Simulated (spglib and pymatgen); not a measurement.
Space group Fm-3 (No. 202); a = b = c = 10.663 Å, α = β = γ = 90.00°

```json
[
 {"atom": "Tl", "site": "8c", "symmetry": "23.", "x": "0.2500", "y": "0.2500", "z": "0.2500"},
 {"atom": "B", "site": "48h", "symmetry": "m..", "x": "0.0000", "y": "0.0828", "z": "0.1351"},
 {"atom": "H", "site": "48h", "symmetry": "m..", "x": "0.0000", "y": "0.1399", "z": "0.2321"}
]
```

Task: List the spots of the zero-order Laue zone for the beam along [100].

Result: one of each Friedel pair, out to 0.56 1/Å (kinematic intensities, thin crystal, no double diffraction; above 0.5 % of the strongest):

```csv
hkl,g (1/Å),d (Å),I (%)
020,0.188,5.331,13
002,0.188,5.331,13
022,0.265,3.770,73
0 2 -2,0.265,3.770,73
040,0.375,2.666,38
004,0.375,2.666,38
042,0.419,2.384,41
0 4 -2,0.419,2.384,41
024,0.419,2.384,100
0 2 -4,0.419,2.384,100
044,0.531,1.885,10
0 4 -4,0.531,1.885,10
060,0.563,1.777,17
006,0.563,1.777,17
```

Structure: Materials Project mp-23691, relaxed with DFT. Worked out with spglib and pymatgen to 0.01 Å.
